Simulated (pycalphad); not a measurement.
## Effect of Sn content in Al-Sn-Zn

All values are pycalphad results on the COST 507 light-alloy database (1999) (1 atm), not direct measurements. The data set is of 1999 and partly superseded. Phase fractions are per mole of atoms.

```json
[
 {"alloy": "Al-0.7353Sn-11.2Zn (wt.%)", "liquidus (K)": "913", "first solid": "fcc", "solidus (K)": "473", "phases at 350 K": "fcc 0.96, hcp (Zn) 0.04, bct (Sn) under 0.01"},
 {"alloy": "Al-2.141Sn-11.08Zn (wt.%)", "liquidus (K)": "911", "first solid": "fcc", "solidus (K)": "473", "phases at 350 K": "fcc 0.96, hcp (Zn) 0.04, bct (Sn) 0.01"},
 {"alloy": "Al-2.853Sn-11.02Zn (wt.%)", "liquidus (K)": "910", "first solid": "fcc", "solidus (K)": "473", "phases at 350 K": "fcc 0.96, hcp (Zn) 0.04, bct (Sn) 0.01"},
 {"alloy": "Al-8.197Sn-10.55Zn (wt.%)", "liquidus (K)": "903", "first solid": "fcc", "solidus (K)": "473", "phases at 350 K": "fcc 0.94, hcp (Zn) 0.04, bct (Sn) 0.02"}
]
```
